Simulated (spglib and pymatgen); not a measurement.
## YSb: a form to analyse

YSb: cubic, a = 6.2116 Å, b = 6.2116 Å, c = 6.2116 Å, α = 90.00°, β = 90.00°, γ = 90.00°.

Q: Give the spacings of the planes (-1 2 2) and (210) and the angle between them.

A: d(-1 2 2) = 2.071 Å, d(210) = 2.778 Å, angle between normals 90.0°; both lie in the zone [-2 4 -5].

Q: Give the spacings of the planes (-2 3 3) and (123) and the angle between them.

A: d(-2 3 3) = 1.324 Å, d(123) = 1.660 Å, angle between normals 42.2°; both lie in the zone [3 9 -7].

Q: Give the spacings of the planes (2 2 -1) and (-1 -2 3) and the angle between them.

A: d(2 2 -1) = 2.071 Å, d(-1 -2 3) = 1.660 Å, angle between normals 143.3°; both lie in the zone [4 -5 -2].

Coordinates from mp-215 of the Materials Project (computed, not measured). (spglib and pymatgen; tolerance 0.01 Å.)
